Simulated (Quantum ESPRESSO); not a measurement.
# Collinear magnetic orders of EuS with Quantum ESPRESSO

Does EuS prefer parallel or opposed moments, or none?

Main program and level: Quantum ESPRESSO 7.5; PBE with U = 6 eV on Eu f (atomic projectors); plane waves with SSSP 1.3 efficiency PBE potentials, no spin-orbit coupling.

Most raw output is cut from this account.

The database entry behind the starting cell differs from later determinations by our own check (0.1 to 0.3 % short, probably kX units), so it need not match the best structure at ambient conditions.

## 1. The structure

Symmetry: Fm-3m, No. 225, cubic system. Conventional cell: a = 5.957 Å, b = 5.957 Å, c = 5.957 Å, α = 90.00°, β = 90.00°, γ = 90.00°. Nearest to Eu lie 6 S at 2.98 Å. S has 6 Eu at 2.98 Å nearest. Farther neighbours and most contacts between anions are not listed.

The cell comes from the Crystallography Open Database.

## 2. Run 1 (ferro +)

The signs are those of the starting moments on the seeded atoms, the atoms that are given a moment.

pw.in

```
&CONTROL
  calculation = 'scf'
  prefix = 'pwscf'
  outdir = './tmp'
  pseudo_dir = './pseudo'
  disk_io = 'nowf'
/
&SYSTEM
  ibrav = 0
  celldm(1) = 8
  nat = 2
  ntyp = 2
  ecutwfc = 50
  ecutrho = 400
  nbnd = 22
  occupations = 'smearing'
  smearing = 'fd'
  degauss = 0.00367493
  nspin = 2
  starting_magnetization(1) = 0.4118
  starting_magnetization(2) = 0
/
&ELECTRONS
  conv_thr = 4d-09
  electron_maxstep = 150
  mixing_beta = 0.3
/
ATOMIC_SPECIES
Eu    151.9640 Eu.paw.z_17.atompaw.wentzcovitch.v1.2.upf
S      32.0600 s_pbe_v1.4.uspp.F.UPF
CELL_PARAMETERS alat
   0.0000000000000    0.7035686577747    0.7035686577747
   0.7035686577747    0.0000000000000    0.7035686577747
   0.7035686577747    0.7035686577747    0.0000000000000
ATOMIC_POSITIONS crystal
Eu      0.0000000000    0.0000000000    0.0000000000
S       0.5000000000    0.5000000000    0.5000000000
K_POINTS automatic
8 8 8 0 0 0
HUBBARD {atomic}
U Eu-4f 6.0000
```

Started as:

```
> OMP_NUM_THREADS=1 mpirun -n 4 pw.x -nk 4 -in pw.in > pw.out
```

Elapsed: 33 s, on 4 MPI ranks of Intel Xeon Platinum 8375C at 2.90GHz (Ice Lake), shared host; peak memory 0.99 GiB; 2.2 min of CPU time.

Spin moment in the atom's sphere by atom:

```tsv
atom	spin moment in the atom's sphere (μB)
Eu1	6.85
S2	-0.07
```

Numbers from this step:

```yaml
smearing_term_ts: 1.32e-4 eV
magnetization: 7 μB
absolute_magnetization: 7.141 μB
final_state: ferromagnetic
```

Spin density in the ac plane of the conventional cell at fractional y = 0.000, with atoms of Eu and S within 0.2 Å of it.

Values in e/Å³, 9 rows by 16 columns, each cell a mean:
```
4.7 2.2 0.4 0.0 0.0 0.0 0.0 0.0 0.0 0.0 0.0 0.0 0.0 0.1 1.1 3.8
0.2 0.1 0.0 0.0 0.0 0.0 0.0 0.0 0.0 0.0 0.0 0.0 0.0 0.0 0.0 0.1
0.0 0.0 0.0 0.0 0.0 0.0 0.0 0.0 0.1 0.0 0.0 0.0 0.0 0.0 0.0 0.0
0.0 0.0 0.0 0.0 0.0 0.1 0.7 2.3 2.9 1.3 0.2 0.0 0.0 0.0 0.0 0.0
0.0 0.0 0.0 0.0 0.0 0.2 1.9 6.1 7.4 3.7 0.6 0.0 0.0 0.0 0.0 0.0
0.0 0.0 0.0 0.0 0.0 0.0 0.3 1.2 1.5 0.6 0.1 0.0 0.0 0.0 0.0 0.0
0.0 0.0 0.0 0.0 0.0 0.0 0.0 0.0 0.0 0.0 0.0 0.0 0.0 0.0 0.0 0.0
0.6 0.3 0.0 0.0 0.0 0.0 0.0 0.0 0.0 0.0 0.0 0.0 0.0 0.0 0.1 0.5
6.4 3.1 0.5 0.0 0.0 0.0 0.0 0.0 0.0 0.0 0.0 0.0 0.0 0.2 1.6 5.2
```
Columns run along a (6.0 Å), rows up along c (6.0 Å), edges of the conventional cell, whose origin can differ from the input's. Atoms in or near the plane, at fractional coordinates: Eu at (0.00, 0.00), Eu at (0.50, 0.50), S at (0.50, 0.00), S at (0.00, 0.50).

Valence density in the ac plane of the conventional cell at fractional y = 0.000, with atoms of Eu and S within 0.2 Å of it. It is the smooth field of the valence electrons, not physical close to the nuclei.

Values in units of 1e0 e/Å³, 9 rows by 16 columns, each cell a mean:
```
 7.0  4.1  1.2  0.2  0.2  0.4  0.9  0.9  0.9  1.0  0.6  0.3  0.2  0.6  2.5  6.0
 0.8  0.5  0.2  0.1  0.1  0.2  0.3  0.4  0.5  0.4  0.2  0.1  0.1  0.1  0.3  0.6
 0.3  0.3  0.1  0.1  0.1  0.1  0.2  0.3  0.4  0.3  0.1  0.1  0.1  0.1  0.2  0.3
 0.9  0.9  0.5  0.2  0.1  0.4  1.7  4.1  4.8  2.8  0.8  0.2  0.2  0.4  0.7  0.9
 0.9  0.9  0.8  0.3  0.2  0.8  3.7  8.6 10.0  5.9  1.7  0.3  0.2  0.5  1.0  0.8
 0.9  0.7  0.4  0.2  0.1  0.3  1.0  2.5  2.9  1.7  0.5  0.1  0.1  0.3  0.6  0.8
 0.2  0.2  0.1  0.1  0.1  0.1  0.1  0.2  0.3  0.2  0.1  0.1  0.1  0.1  0.2  0.2
 1.6  0.9  0.3  0.1  0.1  0.2  0.4  0.6  0.7  0.5  0.3  0.1  0.1  0.2  0.6  1.3
 8.9  5.2  1.5  0.3  0.2  0.5  1.0  0.9  1.0  1.0  0.7  0.3  0.2  0.7  3.2  7.6
```
Columns run along a (6.0 Å), rows up along c (6.0 Å), edges of the conventional cell, whose origin can differ from the input's. Atoms in or near the plane, at fractional coordinates: Eu at (0.00, 0.00), Eu at (0.50, 0.50), S at (0.50, 0.00), S at (0.00, 0.50).

## 3. Run 2, typed as antiferro q=(0,1/2,1/2) +−

This order needs a doubled cell of 4 atoms. The wavevector q is in fractions of the reciprocal vectors of the crystal's primitive cell, as the cells of these inputs are built from it; moments change sign between cells as cos(2π q·R).

pw.in

```
&CONTROL
  calculation = 'scf'
  prefix = 'pwscf'
  outdir = './tmp'
  pseudo_dir = './pseudo'
  disk_io = 'nowf'
/
&SYSTEM
  ibrav = 0
  celldm(1) = 8
  nat = 4
  ntyp = 3
  ecutwfc = 50
  ecutrho = 400
  nbnd = 32
  occupations = 'smearing'
  smearing = 'fd'
  degauss = 0.00367493
  nspin = 2
  starting_magnetization(1) = 0.4118
  starting_magnetization(2) = -0.4118
  starting_magnetization(3) = 0
/
&ELECTRONS
  conv_thr = 8d-09
  electron_maxstep = 150
  mixing_beta = 0.3
/
ATOMIC_SPECIES
Eu1   151.9640 Eu.paw.z_17.atompaw.wentzcovitch.v1.2.upf
Eu2   151.9640 Eu.paw.z_17.atompaw.wentzcovitch.v1.2.upf
S      32.0600 s_pbe_v1.4.uspp.F.UPF
CELL_PARAMETERS alat
   0.0000000000000    0.7035686577747    0.7035686577747
   1.4071373155495    0.0000000000000    1.4071373155495
   1.4071373155495    0.7035686577747    0.7035686577747
ATOMIC_POSITIONS crystal
Eu1     0.0000000000    0.0000000000    0.0000000000
Eu2     0.0000000000    0.5000000000    0.0000000000
S       0.5000000000    0.0000000000    0.5000000000
S       0.5000000000    0.5000000000    0.5000000000
K_POINTS automatic
8 4 8 0 0 0
HUBBARD {atomic}
U Eu1-4f 6.0000
U Eu2-4f 6.0000
```

It took 2.4 min on 4 MPI ranks; peak memory 1.7 GiB; 9.6 min of CPU time.

Spin moment in the atom's sphere by atom:

```tsv
atom	spin moment in the atom's sphere (μB)
Eu1	6.84
Eu2	-6.84
S3	0.02
S4	-0.02
```

Read from the output:

```
smearing term TS       : 1.17e-5 eV
magnetization          : 0 μB
absolute magnetization : 14.09 μB
final state            : antiferromagnetic
```

Spin density in the ac plane of the conventional cell at fractional y = 0.000, with atoms of Eu and S within 0.2 Å of it.

Ten even steps from '_' (-8.0 e/Å³) to '@' (7.9 e/Å³), each cell a mean:
```
@@##++++++++++++++++++++++++++**%%
**++++++++++++++++++++++++++++++**
++++++++++++++++++++++++++++++++++
++++++++++++++++++++++++++++++++++
++++++++++++++======++++++++++++++
++++++++++++============++++++++++
++++++++++====--::--====++++++++++
++++++++++====::____--====++++++++
++++++++++====::__..--==++++++++++
++++++++++======----====++++++++++
++++++++++++==========++++++++++++
++++++++++++++++++++++++++++++++++
++++++++++++++++++++++++++++++++++
++++++++++++++++++++++++++++++++++
##**++++++++++++++++++++++++++++##
@@##++++++++++++++++++++++++++**@@
```
Columns run along a (6.0 Å), rows up along c (6.0 Å), edges of the conventional cell, whose origin can differ from the input's. Atoms in or near the plane, at fractional coordinates: Eu at (0.00, 0.00), Eu at (0.50, 0.50), S at (0.50, 0.00), S at (0.00, 0.50).

Valence density in the ac plane of the conventional cell at fractional y = 0.000, with atoms of Eu and S within 0.2 Å of it. It is the smooth field of the valence electrons, not physical close to the nuclei.

Ten steps, logarithmic in the rise over the least value, from '_' (0 e/Å³) to '@' (11 e/Å³), each cell a mean:
```
@@%%**--..::========++--::::==##@@
##**==....::--==++====::....--++##
==--::____..::------::..____..::==
::..________....::....________....
::::..______..::::::..______....::
====::..__..--++**++==::__..::--==
==++==::..::++##%%%%**--....--====
++====--..--**@@@@@@##==::::--++==
======::..--**%%@@@@##==::::--++==
++==--::..::==**####++--....::====
----::..____::--====::..____..::--
::....________..::....________..::
::::..______..::::::....______..::
**++--..__..::======--::..__::==++
%%##++::..::==++======--....--**%%
@@@@**--..--====++==++--::::++%%@@
```
Columns run along a (6.0 Å), rows up along c (6.0 Å), edges of the conventional cell, whose origin can differ from the input's. Atoms in or near the plane, at fractional coordinates: Eu at (0.00, 0.00), Eu at (0.50, 0.50), S at (0.50, 0.00), S at (0.00, 0.50).

## 4. Start 3: antiferro q=(0,0,1/2) +−

The cell is doubled to 4 atoms to hold this order.

Changes to pw.in since step 3:

```diff
@@ -34,11 +34,11 @@
    0.0000000000000    0.7035686577747    0.7035686577747
-   1.4071373155495    0.0000000000000    1.4071373155495
-   1.4071373155495    0.7035686577747    0.7035686577747
+   0.7035686577747    0.0000000000000    0.7035686577747
+   1.4071373155495    1.4071373155495    0.0000000000000
 ATOMIC_POSITIONS crystal
 Eu1     0.0000000000    0.0000000000    0.0000000000
-Eu2     0.0000000000    0.5000000000    0.0000000000
-S       0.5000000000    0.0000000000    0.5000000000
-S       0.5000000000    0.5000000000    0.5000000000
+Eu2     0.0000000000    0.0000000000    0.5000000000
+S       0.5000000000    0.5000000000    0.2500000000
+S       0.5000000000    0.5000000000    0.7500000000
 K_POINTS automatic
-8 4 8 0 0 0
+8 8 4 0 0 0
 HUBBARD {atomic}
```

The job ended after 2 min (4 MPI ranks; peak memory 1.6 GiB).

Spin moment in the atom's sphere by atom:

```tsv
atom	spin moment in the atom's sphere (μB)
Eu1	6.85
Eu2	-6.85
S3	0.00
S4	0.00
```

Numbers from this step:

```yaml
smearing_term_ts: 4.81e-6 eV
magnetization: 0 μB
absolute_magnetization: 14.15 μB
final_state: antiferromagnetic
```

## 5. Run 4 (no spin polarisation)

pw.in

```
&CONTROL
  calculation = 'scf'
  prefix = 'pwscf'
  outdir = './tmp'
  pseudo_dir = './pseudo'
  disk_io = 'nowf'
/
&SYSTEM
  ibrav = 0
  celldm(1) = 8
  nat = 2
  ntyp = 2
  ecutwfc = 50
  ecutrho = 400
  nbnd = 18
  occupations = 'smearing'
  smearing = 'fd'
  degauss = 0.00367493
/
&ELECTRONS
  conv_thr = 4d-09
  electron_maxstep = 150
  mixing_beta = 0.3
/
ATOMIC_SPECIES
Eu    151.9640 Eu.paw.z_17.atompaw.wentzcovitch.v1.2.upf
S      32.0600 s_pbe_v1.4.uspp.F.UPF
CELL_PARAMETERS alat
   0.0000000000000    0.7035686577747    0.7035686577747
   0.7035686577747    0.0000000000000    0.7035686577747
   0.7035686577747    0.7035686577747    0.0000000000000
ATOMIC_POSITIONS crystal
Eu      0.0000000000    0.0000000000    0.0000000000
S       0.5000000000    0.5000000000    0.5000000000
K_POINTS automatic
8 8 8 0 0 0
HUBBARD {atomic}
U Eu-4f 6.0000
```

Run time: 33 s. Hardware: 4 MPI ranks; peak memory 0.89 GiB.

This step gave:

```
smearing term TS : 0.03440 eV
final state      : non-magnetic (no spin polarisation)
```

## 6. Ranking

An order is kept where moments of 0.15 μB or more survive with the typed signs; meshes match where a doubled cell samples the same k points as the first cell.

Orders:

```tsv
start	final state	typed order kept	energy over the lowest (meV a seeded atom)	largest site moment (μB)	net moment (μB a cell of the first run)	mesh matched	CPU time (s)
ferro +	ferromagnetic	yes	0	6.852	7	yes	131.6
antiferro q=(0,1/2,1/2) +-	antiferromagnetic	yes	9.825	6.844	0	yes	573.8
antiferro q=(0,0,1/2) +-	antiferromagnetic	yes	7.533	6.851	0	yes	481.1
no spin polarisation	non-magnetic	-	8381	0	0	yes	130.9
```

## 7. Energy mapping

E = −Σ J e·e over ordered pairs of unit vectors, so each pair counts twice. As many shells are taken as there are differences of energy, so the couplings are solved for and no residual tests the model; further shells are folded in, and shells whose pairs keep their relative signs in all orders cancel and are not probed. Couplings from the energies:

```tsv
pair	distance (Å)	neighbours an atom	J (meV)
Eu-Eu	4.212	12	0.6141
Eu-Eu	5.957	6	0.01368
```

## 8. Occupations of the corrected shells in the lowest state

Occupations of the Hubbard shells:

```tsv
block	type	shell	spin	electrons	occupation numbers
1	Eu	4f	up	6.929	0.988 0.988 0.988 0.992 0.992 0.992 0.992
1	Eu	4f	down	0.0139	0.000 0.001 0.001 0.001 0.003 0.003 0.003
```

## 9. Outcome

```
lowest state found                                                     : ferromagnetic (from ferro +)
largest site moment                                                    : 6.85 μB
next state with moments                                                : antiferromagnetic, 7.53 meV a seeded atom higher
state without moments (under the same U)                               : 8381 meV a seeded atom higher
J of the weightiest shell (Eu-Eu, 4.21 Å; E = −Σ J e·e, ordered pairs) : 0.614 meV
```

What this shows: Under a U the spinless run pays the Hubbard penalty of a partly filled shell, so its energy overstates what forming the moments gains. The largest moment changes by 0.11 % between the kept orders, as for well localised moments. Only these 4 starts were compared; other wavevectors, canted and longer-period orders were not. The 4f shell is half filled, so the spin-only picture is fair.

[Logs and program files are shortened in this print: banners, set-up blocks, solver, clock and traceback lines can be left out without a mark of their own.]

[Logs are printed without paths, hosts, clocks, repeated set-up lines and the standing remarks that a program may print on its own settings, such as how far it seeks lower states.]

[Hosts, paths, dates, database ids (printed as entryN), source tags and the programs' standing remarks are cut or masked in the printed files.]

[Where a cell is said to come from a database of computed structures, the database is the Materials Project.]
